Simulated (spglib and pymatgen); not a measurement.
## In10CuAgS16 in P-4m2

Space group P-4m2 (No. 115); a = 7.725 Å, b = 7.725 Å, c = 10.920 Å, α = 90.00°, β = 90.00°, γ = 90.00°

```json
[
 {"atom": "In", "site": "4k", "symmetry": ".m.", "x": "0.2357", "y": "0.5000", "z": "0.1298"},
 {"atom": "In", "site": "4j", "symmetry": ".m.", "x": "0.0000", "y": "0.2606", "z": "0.3671"},
 {"atom": "In", "site": "2g", "symmetry": "2mm.", "x": "0.5000", "y": "0.0000", "z": "0.2496"},
 {"atom": "Cu", "site": "1a", "symmetry": "-4m2", "x": "0.0000", "y": "0.0000", "z": "0.0000"},
 {"atom": "Ag", "site": "1c", "symmetry": "-4m2", "x": "0.5000", "y": "0.5000", "z": "0.5000"},
 {"atom": "S", "site": "4k", "symmetry": ".m.", "x": "0.2343", "y": "0.5000", "z": "0.3663"},
 {"atom": "S", "site": "4j", "symmetry": ".m.", "x": "0.0000", "y": "0.2530", "z": "0.1262"},
 {"atom": "S", "site": "4j", "symmetry": ".m.", "x": "0.2318", "y": "0.0000", "z": "0.3847"},
 {"atom": "S", "site": "4k", "symmetry": ".m.", "x": "0.5000", "y": "0.2689", "z": "0.1159"}
]
```

**Question.** Do the factor-group analysis of the Γ-point phonons.

**Answer.** Point group -42m, 28 atoms in the primitive cell, 84 modes. Γ = 13A1 + 6A2 + 6B1 + 15B2 + 22E. Acoustic: B2 + E. IR active: 14B2 + 21E. Raman active: 13A1 + 6B1 + 14B2 + 21E. Silent: 6A2. (Labels as in phonopy's character tables, standard setting.)…

**Question.** Can this crystal be polar, piezoelectric or chiral, and how many independent tensor components has it?

**Answer.** 
- Point group: -42m
- Centre of inversion: no
- Chiral (Sohncke) group: no
- Spontaneous polarisation: forbidden
- Dielectric tensor: 2 independent; non-zero ε11, ε22, ε33
- Piezoelectric tensor: 2 independent; non-zero d15, d24, d31, d32
- Elastic tensor: 6 independent; non-zero C11, C12, C13, C22, C23, C33, C44, C55, C66

(Cartesian frame: a along x, b in the xy plane; Voigt indices.)

Structure: Materials Project mp-1224550, relaxed with DFT. Worked out with spglib and pymatgen to 0.01 Å.
